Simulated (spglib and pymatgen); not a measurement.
## Ba₂PCl in R-3m

```cif
data_Ba6Cl3P3
_chemical_formula_sum 'Ba6 P3 Cl3'
_space_group_name_H-M_alt 'R-3m :H'
_space_group_IT_number 166
_space_group_name_Hall '-R 3 2"'
_cell_length_a 4.68118
_cell_length_b 4.68118
_cell_length_c 22.72599
_cell_angle_alpha 90.000
_cell_angle_beta 90.000
_cell_angle_gamma 120.000
loop_
_atom_site_label
_atom_site_type_symbol
_atom_site_symmetry_multiplicity
_atom_site_Wyckoff_symbol
_atom_site_fract_x
_atom_site_fract_y
_atom_site_fract_z
_atom_site_occupancy
Ba1 Ba 6 c 0.00000 0.00000 0.24140 1
P1 P 3 b 0.00000 0.00000 0.50000 1
Cl1 Cl 3 a 0.00000 0.00000 0.00000 1
```

What layers does a cut along (100) meet, and what is the surface unit cell?

Surface mesh 4.681 Å × 22.726 Å, angle 90.0°, area 106.38 Å². The stacking repeats (up to a lateral shift) every 1.351 Å. Layers (atoms within 0.1 Å grouped), per mesh:

| layer | height (Å) | atoms | gap to next (Å) |
|---|---|---|---|
| 1 | 0.00 | P Ba2 Cl | 1.35 |

Structure: Materials Project mp-27869, relaxed with DFT. Analysis: spglib and pymatgen, 0.01 Å.
